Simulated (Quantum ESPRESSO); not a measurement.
Field gradients of Rb$_{3}$BiCl$_{6}$ from the PAW reconstruction of the field gradient on a scalar-relativistic PBE ground state (a modified build of Quantum ESPRESSO, JTH datasets). The input of pw.x:

```
&CONTROL
  calculation = 'scf'
  prefix = 'x'
  pseudo_dir = './pseudo'
  outdir = './out'
  tprnfor = .true.
/
&SYSTEM
  ibrav = 0
  nat = 10
  ntyp = 3
  ecutwfc = 50
  ecutrho = 200
  occupations = 'fixed'
  nbnd = 46
/
&ELECTRONS
  conv_thr = 1e-11
/
ATOMIC_SPECIES
Rb 85.468 Rb.GGA_PBE-JTH.UPF
Bi 208.980 Bi.GGA_PBE-JTH.UPF
Cl 35.450 Cl.GGA_PBE-JTH.UPF
CELL_PARAMETERS angstrom
    0.000000000000     5.809328100000     5.636773800000
    5.809328100000     0.000000000000     5.636773800000
    5.809328100000     5.809328100000     0.000000000000
ATOMIC_POSITIONS crystal
Rb     0.750000000000     0.750000000000     0.750000000000
Rb     0.250000000000     0.250000000000     0.250000000000
Rb     0.500000000000     0.500000000000     0.500000000000
Bi    -0.000000000000    -0.000000000000     0.000000000000
Cl     0.766273720600     0.233726279400     0.233726279400
Cl     0.233726279400     0.766273720600     0.766273720600
Cl     0.233726279400     0.766273720600     0.233726279400
Cl     0.766273720600     0.233726279400     0.766273720600
Cl     0.236597171100     0.236597171100     0.763402828900
Cl     0.763402828900     0.763402828900     0.236597171100
K_POINTS automatic
4 4 4 0 0 0
```
The cell was made here from a computed Materials Project entry: strained by -2 % along the cube axis and by +1 % across it, atoms relaxed (PBE without dispersion, pw.x of Quantum ESPRESSO, symmetry kept). The parent is Rb3BiCl6 in Fm-3m; whether this form has been observed was not checked. Stability against distortions was not tested.

Vzz is the sum of three terms, each taken along its main axis: the smooth valence density, the ions (nucleus and frozen core) with the augmentation charges of all other spheres, and the all-electron minus smooth density in the atom's own sphere. The split hangs on the datasets.  Cores are frozen. Against all-electron runs on small test molecules, this scheme's |Vzz| missed by −3 to −9 % on Cl. Rb, Bi had no test against all-electron runs. Spin–orbit coupling is left out, a limit on Bi.

| site | smooth valence density | ions and other spheres | own sphere | Vzz (a.u.) |
|---|---|---|---|---|
| Rb2 (atom 3) | -0.029 | 0.023 | [?] | [?] |
| Bi (atom 4) | -0.017 | 0.015 | [?] | [?] |
| Cl1 (atoms 5, 6, 7, 8) | -0.115 | 0.177 | [?] | [?] |
| Cl2 (atoms 9, 10) | -0.140 | 0.198 | [?] | [?] |

Problem. Complete the blanks.

Solution. 
- Rb2 (atom 3), own sphere: -0.201
- Rb2 (atom 3), Vzz (a.u.): -0.206
- Bi (atom 4), own sphere: -0.563
- Bi (atom 4), Vzz (a.u.): -0.564
- Cl1 (atoms 5, 6, 7, 8), own sphere: 0.761
- Cl1 (atoms 5, 6, 7, 8), Vzz (a.u.): 0.824
- Cl2 (atoms 9, 10), own sphere: 0.717
- Cl2 (atoms 9, 10), Vzz (a.u.): 0.776
